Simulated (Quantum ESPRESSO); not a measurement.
Output of a Quantum ESPRESSO run (abridged):

```
     file Sb.pbe-n-kjpaw_psl.1.0.0.UPF: wavefunction(s)  5S renormalized

     Message from routine setup:
     using ibrav=0 with symmetry is DISCOURAGED, use correct ibrav instead
     G-vector sticks info
     --------------------
     sticks:   dense  smooth     PW     G-vecs:    dense   smooth      PW
     Sum         925     595    199                18197     9841    1807

     bravais-lattice index     =            0
     lattice parameter (alat)  =       8.5925  a.u.
     unit-cell volume          =     448.5826 (a.u.)^3
     number of atoms/cell      =            2
     number of atomic types    =            2
     number of electrons       =         9.00
     number of Kohn-Sham states=            9
     kinetic-energy cutoff     =      30.0000  Ry
     charge density cutoff     =     180.0000  Ry
     scf convergence threshold =      1.0E-10
     mixing beta               =       0.4000
     number of iterations used =            8  plain     mixing
     Exchange-correlation= PBESOL
                           (   1   4  10   8   0   0   0)

     crystal axes: (cart. coord. in units of alat)
               a(1) = (   0.000000   0.707107   0.707107 )
               a(2) = (   0.707107   0.000000   0.707107 )
               a(3) = (   0.707107   0.707107   0.000000 )

     reciprocal axes: (cart. coord. in units 2 pi/alat)
               b(1) = ( -0.707107  0.707107  0.707107 )
               b(2) = (  0.707107 -0.707107  0.707107 )
               b(3) = (  0.707107  0.707107 -0.707107 )

     ./Ge.pbe-n-kjpaw_psl.1.0.0.UPF
     Pseudo is Projector augmented-wave + core cor, Zval =  4.0
     Shape of augmentation charge: PSQ
     Using radial grid of 1207 points,  4 beta functions with:
     Q(r) pseudized with 0 coefficients

     ./Sb.pbe-n-kjpaw_psl.1.0.0.UPF
     Pseudo is Projector augmented-wave + core cor, Zval =  5.0
     Shape of augmentation charge: PSQ
     Using radial grid of 1243 points,  6 beta functions with:
     Q(r) pseudized with 0 coefficients

     atomic species   valence    mass     pseudopotential
     Ge                4.00    72.63000     Ge( 1.00)
     Sb                5.00   121.76000     Sb( 1.00)

     24 Sym. Ops. (no inversion) found

   Cartesian axes

     site n.     atom                  positions (alat units)
         1        Ge     tau(   1) = (   1.0606602   1.0606602   1.0606602  )
         2        Sb     tau(   2) = (   0.0000000   0.0000000   0.0000000  )

     number of k points=    72  Marzari-Vanderbilt smearing, width (Ry)=  0.0200
                       cart. coord. in units 2pi/alat
        k(    1) = (   0.0000000   0.0000000   0.0000000), wk =   0.0011574
        k(    2) = (   0.0589256   0.0589256  -0.0589256), wk =   0.0092593
        k(    3) = (   0.1178511   0.1178511  -0.1178511), wk =   0.0092593
   [... 69 lines left out ...]

     Dense  grid:    18197 G-vectors     FFT dimensions: (  40,  40,  40)

     Smooth grid:     9841 G-vectors     FFT dimensions: (  30,  30,  30)

     Initial potential from superposition of free atoms

     starting charge       8.9986, renormalised to       9.0000

     Self-consistent Calculation

     iteration #  1     ecut=    30.00 Ry     beta= 0.40
     Davidson diagonalization with overlap
     ethr =  1.00E-02,  avg # of iterations =  5.2

     Threshold (ethr) on eigenvalues was too large:
     Diagonalizing with lowered threshold

     Davidson diagonalization with overlap
     ethr =  1.82E-04,  avg # of iterations =  3.3

     total energy              =    -503.09047237 Ry
     estimated scf accuracy    <       0.01670060 Ry

     iteration #  2     ecut=    30.00 Ry     beta= 0.40
     Davidson diagonalization with overlap
     ethr =  1.86E-04,  avg # of iterations =  1.2

     total energy              =    -503.08971750 Ry
     estimated scf accuracy    <       0.00454273 Ry

     iteration #  3     ecut=    30.00 Ry     beta= 0.40
     Davidson diagonalization with overlap
     ethr =  5.05E-05,  avg # of iterations =  2.4

     total energy              =    -503.08986611 Ry
     estimated scf accuracy    <       0.00013412 Ry

   [... 4 blocks of this kind left out ...]

     iteration #  8     ecut=    30.00 Ry     beta= 0.40
     Davidson diagonalization with overlap
     ethr =  2.39E-11,  avg # of iterations =  2.7

     total energy              =    -503.08987713 Ry
     estimated scf accuracy    <          5.0E-10 Ry

     iteration #  9     ecut=    30.00 Ry     beta= 0.40
     Davidson diagonalization with overlap
     ethr =  5.55E-12,  avg # of iterations =  2.5

     End of self-consistent calculation

          k = 0.0000 0.0000 0.0000 (  1243 PWs)   bands (ev):

    -7.6524   0.6104   2.9985   2.9985   2.9985   5.4307   5.4307   5.4307
     8.6972

          k = 0.0589 0.0589-0.0589 (  1249 PWs)   bands (ev):

    -7.5928   0.2032   2.8962   2.8962   3.1068   5.5754   5.5754   5.5993
     9.0286

   [... 70 blocks of this kind left out ...]

     the Fermi energy is     4.3149 ev

!    total energy              =    -503.08987713 Ry
     estimated scf accuracy    <          4.9E-12 Ry
     smearing contrib. (-TS)   =      -0.00086364 Ry
     internal energy E=F+TS    =    -503.08901349 Ry

     The total energy is F=E-TS. E is the sum of the following terms:
     one-electron contribution =       4.45362025 Ry
     hartree contribution      =       1.70487090 Ry
     xc contribution           =     -18.53124379 Ry
     ewald contribution        =     -18.10925598 Ry
     one-center paw contrib.   =    -472.60700486 Ry

     convergence has been achieved in   9 iterations

     Forces acting on atoms (cartesian axes, Ry/au):

     atom    1 type  1   force =     0.00000000    0.00000000    0.00000000
     atom    2 type  2   force =     0.00000000    0.00000000    0.00000000

     Total force =     0.000000     Total SCF correction =     0.000000

          total   stress  (Ry/bohr**3)                   (kbar)     P=      -16.62
  -0.00011297  -0.00000000  -0.00000000          -16.62       -0.00       -0.00
  -0.00000000  -0.00011297  -0.00000000           -0.00      -16.62       -0.00
  -0.00000000  -0.00000000  -0.00011297           -0.00       -0.00      -16.62

   JOB DONE.
```

Question: What input produced this log?

Answer: Other spellings and defaults could give the same log, and not every line can be read from it. The input that was run (DFT, PBEsol, plane waves, PSlibrary PAW (PBE) pseudopotentials):

```fortran
&control
    calculation = 'scf'
    outdir = './out'
    pseudo_dir = './'
    tprnfor = .true.
    tstress = .true.
/
&system
    ibrav = 0
    nat = 2
    ntyp = 2
    ecutwfc = 30
    ecutrho = 180
    occupations = 'smearing'
    smearing = 'marzari-vanderbilt'
    degauss = 0.019992
    input_dft = 'pbesol'
/
&electrons
    conv_thr = 1.0d-10
    mixing_beta = 0.4
/
ATOMIC_SPECIES
Ge    72.6300  Ge.pbe-n-kjpaw_psl.1.0.0.UPF
Sb   121.7600  Sb.pbe-n-kjpaw_psl.1.0.0.UPF
ATOMIC_POSITIONS crystal
Ge    0.750000000    0.750000000    0.750000000
Sb    0.000000000    0.000000000    0.000000000
K_POINTS automatic
12 12 12  0 0 0
CELL_PARAMETERS bohr
   0.000000000     6.075809641     6.075809641
   6.075809641     0.000000000     6.075809641
   6.075809641     6.075809641     0.000000000
```

The starting cell comes from a database of computed structures (which also holds hypothetical and non-ambient phases and stackings), without a prior relaxation at this level.
